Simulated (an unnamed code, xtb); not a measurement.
GFN2-xTB against B3LYP (VWN5)-D3(BJ) for Bi(CH3)3, multiplicity 1. Each level is taken at its own relaxed geometries (xtb for GFN2-xTB; the unnamed code for the rest; where no basis is named, def2-TZVP with def2 ECPs; DFT functionals carry a dispersion term only where D3 is named).

The structure compared is the lowest at B3LYP (VWN5)-D3(BJ) among those that both levels reach and that pass the checks made (modes over 15 cm⁻¹, clear bonding, no singlet with degenerate open orbitals and, where defined, T1 under 0.022 for singlets or 0.03 for open shells and <S²> within 0.1 of the pure value). Its geometry at B3LYP (VWN5)-D3(BJ):

```xyz
13

Bi    -0.1076    -1.2825     0.0047
C     -1.0240     0.0524     1.6100
H     -2.1038    -0.0891     1.6221
H     -0.6103    -0.2166     2.5808
H     -0.7878     1.0900     1.3800
C     -0.8827     0.0286    -1.6921
H     -0.3835    -0.2504    -2.6189
H     -1.9567    -0.1179    -1.7984
H     -0.6714     1.0699    -1.4552
C      1.8969    -0.1985     0.0826
H      2.4181    -0.4715     0.9991
H      2.4971    -0.4893    -0.7784
H      1.7157     0.8748     0.0639
```
Charge 0, spin multiplicity 1.

| quantity | GFN2-xTB | B3LYP (VWN5)-D3(BJ) | GFN2-xTB − B3LYP (VWN5)-D3(BJ) |
|---|---|---|---|
| Cs saddle (mode on H atoms) above the C3v minimum (kcal/mol) | 0.2 | 0.6 | -0.3 |
| mean C–Bi bond (Å) | 2.268 | 2.280 | -0.012 |
| mean C–H bond (Å) | 1.082 | 1.089 | -0.007 |
| highest mode (cm⁻¹) | 3100 | 3141 | -40 |
| harmonic zero-point energy (kcal/mol) | 67.84 | 67.02 | +0.82 |

Energy differences are electronic, without zero-point terms. The ab initio and DFT runs are restricted. Only some starts were tried; other isomers or loose complexes may lie lower. Modes are matched by rank, not by symmetry. 

B3LYP (VWN5)-D3(BJ) is itself an approximate functional, so these are differences between two approximations. Differences are taken before rounding.
Spin–orbit coupling is left out, which matters for heavy atoms.
Bonds are judged by distance (1.2 times the sum of covalent radii, 1.32 for bridging hydrogen, 1.5 where pieces are held stiffly; atoms across a flat four-ring of two O, N, S or halogen bridges, and doubly bridged s-block atoms, are not joined).
